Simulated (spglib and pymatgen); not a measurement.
## NaAsF$_{6}$: one structure

```xyz
8
Lattice="0.0000 3.9830 3.9830 3.9830 0.0000 3.9830 3.9830 3.9830 0.0000" Properties=species:S:1:pos:R:3 pbc="T T T"
Na     3.9830     3.9830     3.9830
As     0.0000     0.0000     0.0000
F      3.9830     3.9830     6.2265
F      3.9830     3.9830     1.7396
F      6.2265     3.9830     3.9830
F      1.7396     3.9830     3.9830
F      3.9830     6.2265     3.9830
F      3.9830     1.7396     3.9830
```

Task: What is the symmetry of this crystal? Give space group, standard cell and sites.

Result: Cubic, point group m-3m, Pearson symbol cF32; the primitive cell holds 8 atoms. Sites, in one of the equivalent choices of origin:

Space group Fm-3m (No. 225); a = b = c = 7.9661 Å, α = β = γ = 90.00°

| atom | site | symmetry | x | y | z |
|---|---|---|---|---|---|
| Na | 4b | m-3m | 0.5000 | 0.5000 | 0.5000 |
| As | 4a | m-3m | 0.0000 | 0.0000 | 0.0000 |
| F | 24e | 4m.m | 0.0000 | 0.0000 | 0.2184 |

Structure: Materials Project mp-1087215, relaxed with DFT. Analysis: spglib and pymatgen, 0.01 Å.
